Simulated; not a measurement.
# (ScN)1(HfN)2 [001] superlattice, started as rocksalt type: phonons and vibrational spectra, part 2 of 2

Task: relax (ScN)1(HfN)2 [001] superlattice, started as rocksalt type, then find its harmonic phonons.

DFT PBEsol, scalar-relativistic, plane waves, PAW.

So far. Step 3 (Relaxing to small forces for the phonons): The largest force component left is 0.16 meV/Å and the pressure is -0.001 GPa, within the tolerances set. The cell now holds 11.28 Å³/atom. The relaxed cell has a = 3.174, c = 13.437 Å (conventional setting).

The structure was built from a prototype and need not be the compound's stable phase.

## 4. Linear response at the zone centre

The zone centre is the only wavevector solved here; it holds the modes that light can see, as far as symmetry allows. No field response is asked, since the mesh shows no gap.

input.yaml

```yaml
crystal:
  lattice:
    - [2.2444339566, 2.2444339566, 0.0]
    - [-2.2444339566, 2.2444339566, 0.0]
    - [2.2444339566, 0.0, 6.7187016952]
  atoms:
    - { symbol: Hf, position: [0.3365226854, 0.6634773146, 0.3269546291] }
    - { symbol: Hf, position: [0.6634773146, 0.3365226854, 0.6730453709] }
    - { symbol: "N", position: [0.5, 0.5, 0.0] }
    - { symbol: "N", position: [0.8327531025, 0.1672468975, 0.334493795] }
    - { symbol: "N", position: [0.1672468975, 0.8327531025, 0.665506205] }
    - { symbol: Sc, position: [0.0, 0.0, 0.0] }
kpoints:
  mp_grid: { grid: [12, 12, 12] }
hamiltonian:
  xc: pbesol
scf:
  occupations: { method: methfessel_paxton, width: 0.2 }
output:
  eigenvalues: true
phonons:
  method: dfpt
```

Command:

```console
> dft run input.yaml --threads 4 --pin off --max-ram 14336MiB --backend cpu --events-out ev --progress --plain --runs-dir out
```

Numbers of over 12 decimals in the logs are rounded to 6 here.

The log of the run:

```text
Warning: crystal.symmetry: narrowed to the stabiliser of the run's FFT grids — unitary ops 16 → 4. A phonons.method: dfpt run fills in the rows of the dynamical matrix that it does not solve by its symmetry operations, which is exact only for operations that map its FFT grids onto themselves: filled in by any other, the frequencies could depend on the order in which like atoms are typed, or, by more than the grids' own error, on where the crystal sits among the grids' points. Excluded: 12 operations. The run can therefore solve more perturbations, solve them on more k-points, or both, and cost more. [rest of the remark cut]
[...]
Crystal: 6 atoms, lattice volume = 67.691 Å³
Basis set: ecut = 420 eV, 1347 PW (Γ), exchange–correlation on 48×48×96 points (8 copies of the dense FFT grid, shifted against one another)
Bands: 47, of which v1, the nominal top of the filled ones, is band 39 counted from 1 (38 counted from 0)
Symmetry: 16 space group operations
k-points: 476 of 1728 (irreducible under 2 space group operations, time reversal used)
[...]
SCF iter   1: F=—  HF=-34454.875913 eV  |F-HF|=—  |Δ(HF+E_count)|=         —  Δρ=1.16e-2  dr2=9.42e-2  ethr=1.77e-3  ⟨swp⟩=4.3  Hψ=66139  notcnv=0
[...]
SCF iter  13: F=-34454.851645 eV  HF=-34454.851645 eV  |F-HF|=0.00e0  |Δ(HF+E_count)|=  1.46e-11  S|Δr|=    0.00e0  Δρ=4.38e-8  dr2=2.65e-12  ethr=1.00e-12  ⟨swp⟩=9.4  Hψ=117001  notcnv=0
SCF 1 converged in 13 iterations: F = -34454.851645 eV  dr2 = 2.65e-12
[...]
DFPT response loops at Γ: preconditioner auto → Kerker (q_TF=auto, 2.794 Å⁻¹) (partly filled bands, converged f_vac=0.000); β = 1.00, the filter's whole step (`scf.mixing.beta` (0.50) is not read by the response loops under this deck's `scf.mixing.preconditioner`; to damp them name `kerker` or `kerker_dos`, under which they read `scf.mixing.beta`, and type it under 1.00, their step now; both keys bind the ground state too); Broyden in place of MSR1
SCF converged after 13 iterations
[...]
Free energy (F): -34454.851645 eV
[...]
Internal energy: -34454.851278 eV  (E = F + TS)
E sigma→0 (E₀):  -34454.851553 eV
Entropy (-TS):   -0.000367 eV (-0.061 meV/atom)
Fermi energy:    20.779026 eV
[...]
--- Band table (eV; the first three rows and the last of 476) ---
  k-point 0: bands = [... 35 lower, 17.7872, 18.3975, 18.4214, 18.4214, 18.5807, 21.0135, 21.0135, 21.2048, ... 4 higher]
  k-point 1: bands = [... 35 lower, 17.7581, 18.2443, 18.3864, 18.3864, 18.6317, 21.0863, 21.0863, 21.1726, ... 4 higher]
  k-point 2: bands = [... 35 lower, 17.6909, 17.8468, 18.2932, 18.2932, 18.7627, 21.0811, 21.2908, 21.2908, ... 4 higher]
  k-point 475: bands = [... 35 lower, 16.3493, 17.5982, 17.6545, 17.8153, 20.5423, 20.7882, 24.1234, 24.2054, ... 4 higher]
--- Phonons (Γ-DFPT): 12 representative perturbations + reference, on 476 of 1728 k-points (Σ response iterations 43) ---
  ASR residual: 1.193e-4 → 0.000e0 eV/Å²; symmetrization residual: 4.989e-6 eV/Å²
  The last average, over the group as it would stand without the narrowing to the FFT grids, took up to 1.846e-5 eV/Å² of the zone centre's force constants
  ASR residual per site (eV/Å²): 1.93e-5 1.93e-5 3.21e-5 7.31e-5 7.31e-5 1.19e-4
  Γ frequencies (cm⁻¹): 0.00 0.00 0.00 132.44 132.44 140.92 217.73 217.73 255.81 452.70 472.75 472.75 502.10 502.10 502.44 502.80 502.80 523.32
  non-analytic LO–TO correction: not included (Born effective charges unavailable; polar crystals: no LO–TO splitting at Γ)
```

It took 8.4 min on 4 threads of Arm Neoverse V2, shared host; peak memory 4.9 GiB; 32 min of CPU time.

Numbers from this step:

```yaml
sum_rule_residual_before_enforcement: 1.19e-4 eV/Å²
point_group: 4/mmm
highest_optical_mode_at_the_zone_centre_no_lo_to_term: 523.3 cm⁻¹
lowest_optical_zone_centre_mode: 132.4 cm⁻¹
```

Patterns of degenerate modes are one choice out of their space. Modes at Γ, with each element's share of the kinetic energy:

```tsv
mode	frequency (cm⁻¹)	symmetry	Hf %	N %	Sc %
1	0.0	acoustic	80	9	10
2	0.0	acoustic	80	9	10
3	0.0	acoustic	80	9	10
4	132.4	Eg	97	3	0
5	132.4	Eg	97	3	0
6	140.9	A1g	99	1	0
7	217.7	Eu	14	10	77
8	217.7	Eu	14	10	77
9	255.8	A2u	15	6	79
10	452.7	A1g	1	99	0
11	472.8	Eu	0	91	8
12	472.8	Eu	0	91	8
13	502.1	Eg	3	97	0
14	502.1	Eg	3	97	0
15	502.4	A2u	4	86	10
16	502.8	Eu	6	89	5
17	502.8	Eu	6	89	5
18	523.3	A2u	1	99	1
```

Displacements in mode 5 (132.4 cm⁻¹), the largest set to 1:
```
Hf1  1.00 -0.19  0.00
Hf2 -1.00  0.19  0.00
N3   0.00  0.00  0.00
N4   0.64 -0.12  0.00
N5  -0.64  0.12  0.00
Sc6  0.00  0.00  0.00
```

Displacements in mode 10 (452.7 cm⁻¹), the largest set to 1:
```
Hf1  0.00  0.00  0.03
Hf2  0.00  0.00 -0.03
N3   0.00  0.00  0.00
N4   0.00  0.00  1.00
N5   0.00  0.00 -1.00
Sc6  0.00  0.00  0.00
```

Before it was imposed, the acoustic sum rule was missed by 1.2e-4 eV/Å². Small misses are needed for a sound result but don't prove that mesh and cutoff are converged. The lowest optical mode is real, 132 cm⁻¹.

## 5. Isotope substitution, element Hf, natural mass 178.486 amu

An isotope changes the mass and not the force constants, so no new electronic calculation is needed; the shifts show which modes move this element.

The same force constants with the mass of Hf changed from 178.486 to 173.940 u (phonopy, no LO-TO term). Both lists are sorted by frequency; levels can cross, so a row need not hold one and the same mode. Modes under 3 cm⁻¹ are left out. Isotope shifts, by row:

```tsv
q	rank	natural mass (cm⁻¹)	changed mass (cm⁻¹)
0 0 0	4	132.4	134.1
0 0 0	5	132.4	134.1
0 0 0	6	140.9	142.7
0 0 0	7	217.7	218.1
0 0 0	8	217.7	218.1
0 0 0	9	255.8	256.3
0 0 0	10	452.7	452.8
0 0 0	11	472.8	472.8
0 0 0	12	472.8	472.8
0 0 0	13	502.1	502.3
0 0 0	14	502.1	502.3
0 0 0	15	502.4	502.7
0 0 0	16	502.8	503.2
0 0 0	17	502.8	503.2
0 0 0	18	523.3	523.4
```

A mode of this element alone would shift by +1.30 %. The highest zone-centre frequency without the field goes from 523.3 to 523.4 cm⁻¹ (+0.0 %). The product of the frequency ratios over all optical modes at Γ is 1.048; the product rule, (m/m′)^(3k/2) (M′/M)^(3/2) with k = 2 such atoms and M the mass of the cell, gives 1.047.

## 6. Isotope substitution, element N, natural mass 14.007 amu

The same for N, from 14.01 to 15.00 u.

The same force constants with the mass of N changed from 14.007 to 15.000 u (phonopy, no LO-TO term). Both lists are sorted by frequency; levels can cross, so a row need not hold one and the same mode. Modes under 3 cm⁻¹ are left out. Isotope shifts, by row:

```tsv
q	rank	natural mass (cm⁻¹)	changed mass (cm⁻¹)
0 0 0	4	132.4	132.3
0 0 0	5	132.4	132.3
0 0 0	6	140.9	140.9
0 0 0	7	217.7	217
0 0 0	8	217.7	217
0 0 0	9	255.8	255.3
0 0 0	10	452.7	437.6
0 0 0	11	472.8	458.2
0 0 0	12	472.8	458.2
0 0 0	13	502.1	485.7
0 0 0	14	502.1	485.7
0 0 0	15	502.4	487.7
0 0 0	16	502.8	487.7
0 0 0	17	502.8	488
0 0 0	18	523.3	505.9
```

A mode of this element alone would shift by -3.37 %. The highest zone-centre frequency without the field goes from 523.3 to 505.9 cm⁻¹ (-3.3 %). The product of the frequency ratios over all optical modes at Γ is 0.742; the product rule, (m/m′)^(3k/2) (M′/M)^(3/2) with k = 3 such atoms and M the mass of the cell, gives 0.742.

## 7. Outcome

| Item | Value |
| --- | --- |
| space group after relaxation (within 0.01 Å) | I4/mmm |
| volume per atom | 11.3 Å³ |
| electronic character | no gap on this mesh |
| highest optical mode at the zone centre (no LO-TO term) | 523 cm⁻¹ |
| lowest optical zone-centre mode | 132 cm⁻¹ |
| imaginary modes at Γ (the only wavevector solved) | none |

What this shows: The structure is stable against zone-centre distortions, since no mode there is imaginary; other wavevectors were not solved, so zone-boundary instabilities are untested. The optical modes at Γ span 132 to 523 cm⁻¹. No dispersion was computed. The highest mode in this list at Γ, 523.3 cm⁻¹, is mostly motion of N (99 % of the kinetic energy). With no gap, or one that is small against the smearing, the frequencies hang on the k mesh and the smearing, most of all near Kohn anomalies. Spin-orbit coupling is left out, which can matter for the heavy elements here. The starting cell was built on a prototype and not taken from a measurement, so the phase need not exist. These are harmonic frequencies at zero temperature: anharmonic shifts, linewidths and thermal expansion are left out.

[Logs are printed without paths, hosts, clocks, repeated set-up lines and the standing remarks that a program may print on its own settings, such as how far it seeks lower states.]

[Hosts, paths, dates, database ids (printed as entryN), source tags and the programs' standing remarks are cut or masked in the printed files.]
